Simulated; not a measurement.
What each level gives and costs: LaCO (P1, 6 atoms in the cell)

```
LaCO
1.0
    3.54557    -2.00557     0.00000
    3.54557     2.00557     0.00000
   -0.68026     0.00000     7.33580
La C O
2 2 2
Cartesian
  2.00361   0.00589   2.11659
  4.43039   0.00100   5.16476
 -0.38090  -0.00544   6.77296
  6.81355   0.02262   0.60465
  4.34780   0.01341   2.76265
  2.01818  -0.03749   4.58578
```

Program: an electronic-structure code, default PAW files made with PBE; each row names its functional.

Base settings: basis.ecutwfc = 420 eV; kpoints.mp_grid.grid = 4 4 2; hamiltonian.xc = hse06; hamiltonian.pseudopotentials = {kind: paw} (the program's default PAW files); scf.occupations.method = gaussian; scf.occupations.width = 0.02 eV.

Differences are taken from HSE06, a reference of convenience: it is no measurement, and no ranking of the functionals follows.

Core times come from one kind of shared machine and are given to one figure; runs under 30 s give none.

The starting cell comes from a database of computed structures (which also holds hypothetical and non-ambient phases and stackings), without a prior relaxation at this level. Its atoms were displaced at random from the sites of space group no. 12. In the base run, with a pressure of about -3 GPa the cell is away from its equilibrium volume at this level. In the base run, forces exceed 1 eV/Å. The program's pressure includes its estimate of the finite-basis (Pulay) stress.

```csv
level,gap on the mesh less reference (eV),pressure less reference (GPa),largest difference in the force on any atom (eV/Å),core time / reference (rough)
PBEsol,-1.470,-1.64,1.194,–
PBE0,0.748,0.05,0.045,0.9
HSE06,0.000,0.00,0.000,1
```

PBEsol ran in under 30 s, against roughly 200 s for HSE06.

Keys are those of the program.
